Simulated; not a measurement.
# Gate voltage at the highest density: 1T-ZnBrI monolayer

A layer charged from one gate needs a voltage that grows with the carrier density; the slope is e over the total capacitance.

**Method.** Plane waves with PAW datasets (the program's set soft_2), PBE-D3(BJ); isolated slab, charged sheet 6 Å from the outer atoms behind model barriers, atoms held, Fermi-Dirac smearing of 0.02585 eV. The voltage is that of the gate against the layer's Fermi level, from the uncharged case, which has a gap of 2.12 eV.

| run | added electrons (10¹³ per cm²) | gate voltage (V) |
| --- | --- | --- |
| run 1 | −1.00 | −2.04 |
| run 2 | −2.00 | −3.05 |
| run 3 | −4.00 | −5.06 |
| run 4 | −7.00 | −8.08 |
| run 5 | −11.00 | ? |

**Question.** What value belongs in the row marked “?”, and how far can the other rows tell?

A least-squares line through the 4 rows shown has slope 1.0064 and intercept −1.0351; no row lies more than 0.01 V off it. The capacitance is 1.602/1.0064 = 1.59 µF/cm², against 1.48 µF/cm² for plates 6 Å apart in vacuum; it is the larger, as where the added charge has its centre outside the outer atoms (not examined here). The intercept is mostly the shift of the Fermi level from inside the gap to the band edge. At −11.00 it gives 1.0064 × (−11.00) + (−1.0351) = −12.11 V, beyond the rows fitted. Rounding and scatter of the rows alone allow about ±0.012 V there.

The run itself gives −12.05 V: a miss of +0.06 V, or 0.5 % of the value. The capacitance rises a little towards the highest density.

**Limits.** The gates are model sheets, not atoms, and low densities sample few k-points. Spin-orbit coupling is left out, which changes the bands of elements this heavy.

Wall times in the study that this comes from, which may hold more runs than are used here (PBE-D3(BJ), ZnIBr, 3 atoms, cutoff 420 eV), all on 4 threads of Arm Neoverse V1, shared host:

| run | charge | k-mesh | wall time |
| --- | --- | --- | --- |
| cell relaxation | 0 | 12×12×1 | 57 s |
| SCF, bands and DOS | 0 | 48×48×1 | 2.1 min |
| SCF and bands | +0.013226 | 48×48×1 | 2.3 min |
| SCF and bands | +0.026452 | 48×48×1 | 2.5 min |
| SCF and bands | +0.052905 | 48×48×1 | 2.3 min |
| SCF and bands | +0.092584 | 48×48×1 | 2.2 min |
| SCF and bands | +0.145489 | 48×48×1 | 2.3 min |
| SCF, bands and DOS | -0.026452 | 48×48×1 | 2.3 min |
| SCF, bands and DOS | -0.079357 | 48×48×1 | 2.3 min |
